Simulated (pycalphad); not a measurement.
All values are pycalphad results on the COST 507 light-alloy database (1999) (1 atm), not direct measurements. The data set is of 1999 and partly superseded. Amounts are mole fractions of atoms. Diffusion is slow at the low end, where real alloys seldom reach equilibrium.

Give the equilibrium state of Ta-4.494Ti (wt.%) at 327 °C.

bcc, fraction 0.950, with 3.1 Ti wt.%; hcp, fraction 0.050, with 95.8 Ti wt.%.

Give the equilibrium state of Ta-4.494Ti (wt.%) at 2727 °C.

liquid, fraction 0.672, with 5.5 Ti wt.%; bcc, fraction 0.328, with 2.5 Ti wt.%.
